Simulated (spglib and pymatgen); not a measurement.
```cif
data_Ga12Tb2
_chemical_formula_sum 'Tb2 Ga12'
_space_group_name_H-M_alt 'P4/nbm :1'
_space_group_IT_number 125
_space_group_name_Hall 'P 4 2 -1ab'
_cell_length_a 5.91704
_cell_length_b 5.91704
_cell_length_c 7.52302
_cell_angle_alpha 90.000
_cell_angle_beta 90.000
_cell_angle_gamma 90.000
loop_
_space_group_symop_operation_xyz
  'x, y, z'
  '-y, x, z'
  '-x, -y, z'
  'y, -x, z'
  'x, -y, -z'
  '-y, -x, -z'
  '-x, y, -z'
  'y, x, -z'
  '-x+1/2, -y+1/2, -z'
  'y+1/2, -x+1/2, -z'
  'x+1/2, y+1/2, -z'
  '-y+1/2, x+1/2, -z'
  '-x+1/2, y+1/2, z'
  'y+1/2, x+1/2, z'
  'x+1/2, -y+1/2, z'
  '-y+1/2, -x+1/2, z'
loop_
_atom_site_label
_atom_site_type_symbol
_atom_site_symmetry_multiplicity
_atom_site_Wyckoff_symbol
_atom_site_fract_x
_atom_site_fract_y
_atom_site_fract_z
_atom_site_occupancy
Tb1 Tb 2 c 0.00000 0.50000 0.00000 1
Ga1 Ga 4 g 0.00000 0.00000 0.16092 1
Ga2 Ga 8 m 0.18575 0.31425 0.34966 1
```

### Question
Do the factor-group analysis of the Γ-point phonons.

### Answer
Point group 4/mmm, 14 atoms in the primitive cell, 42 modes. Γ = 3A1g + 2A2g + B1g + 3B2g + 6Eg + 2A1u + 4A2u + 2B1u + B2u + 6Eu. Acoustic: A2u + Eu. IR active: 3A2u + 5Eu. Raman active: 3A1g + B1g + 3B2g + 6Eg. Silent: 2A2g + 2A1u + 2B1u + B2u. (Labels as in phonopy's character tables, standard setting.)

Structure: Materials Project mp-1104458, relaxed with DFT. (spglib and pymatgen; tolerance 0.01 Å.)
